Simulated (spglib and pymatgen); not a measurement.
**CsPH2O4 structure problem**

```cif
data_H4Cs2O8P2
_chemical_formula_sum 'Cs2 H4 P2 O8'
_space_group_name_H-M_alt 'P21'
_space_group_IT_number 4
_space_group_name_Hall 'P 2yb'
_cell_length_a 4.87626
_cell_length_b 6.25789
_cell_length_c 7.85596
_cell_angle_alpha 90.000
_cell_angle_beta 106.538
_cell_angle_gamma 90.000
loop_
_space_group_symop_operation_xyz
  'x, y, z'
  '-x, y+1/2, -z'
loop_
_atom_site_label
_atom_site_type_symbol
_atom_site_symmetry_multiplicity
_atom_site_Wyckoff_symbol
_atom_site_fract_x
_atom_site_fract_y
_atom_site_fract_z
_atom_site_occupancy
Cs1 Cs 2 a 0.26300 0.21937 0.73476 1
H1 H 2 a 0.03644 0.98380 0.02436 1
H2 H 2 a 0.68019 0.22357 0.35464 1
P1 P 2 a 0.20783 0.23024 0.23814 1
O1 O 2 a 0.21345 0.01928 0.13000 1
O2 O 2 a 0.20674 0.42364 0.12245 1
O3 O 2 a 0.02768 0.72373 0.67409 1
O4 O 2 a 0.49685 0.21988 0.39049 1
```

Which lines does a powder of this crystal give with Cu Kα radiation (λ = 1.54184 Å)?

Simulated powder pattern, Cu Kα, λ = 1.54184 Å (kinematic, ideal powder, no thermal factors, no anomalous dispersion; the 30 strongest lines at most, above 1 %, up to 2θ = 90°):

| 2θ (°) | d (Å) | I/Imax (%) | hkl |
|---|---|---|---|
| 18.43 | 4.813 | 22 | (011) |
| 19.29 | 4.602 | 10 | (-1 0 1) |
| 23.63 | 3.765 | 50 | (002) |
| 23.76 | 3.745 | 100 | (110) |
| 25.12 | 3.545 | 14 | (101) |
| 28.53 | 3.129 | 32 | (020) |
| 29.56 | 3.022 | 53 | (-1 1 2) |
| 34.67 | 2.587 | 20 | (-1 2 1) |
| 35.45 | 2.532 | 8.6 | (-1 0 3) |
| 37.37 | 2.407 | 30 | (022) |
| 37.54 | 2.396 | 24 | (112) |
| 38.37 | 2.346 | 15 | (121) |
| 38.52 | 2.337 | 11 | (200) |
| 38.65 | 2.330 | 13 | (013) |
| 39.15 | 2.301 | 13 | (-2 0 2) |
| 39.69 | 2.271 | 11 | (-2 1 1) |
| 46.16 | 1.967 | 9.5 | (211) |
| 47.74 | 1.905 | 9.3 | (130) |
| 48.62 | 1.873 | 5.6 | (220) |
| 48.94 | 1.861 | 7.1 | (-1 1 4) |
| 49.15 | 1.854 | 8.9 | (-2 2 2) |
| 51.17 | 1.785 | 9.7 | (-1 3 2) |
| 56.62 | 1.626 | 7.8 | (132) |
| 57.09 | 1.613 | 7.2 | (024) |
| 58.22 | 1.585 | 5.6 | (-2 3 1) |
| 59.23 | 1.560 | 6.1 | (-3 1 2) |
| 59.80 | 1.547 | 7.0 | (114) |
| 59.98 | 1.542 | 6.4 | (222) |
| 61.31 | 1.512 | 6.3 | (310) |
| 61.35 | 1.511 | 8.0 | (-2 2 4) |

Structure: Materials Project mp-1188121, relaxed with DFT. By spglib and pymatgen, symprec 0.01 Å.
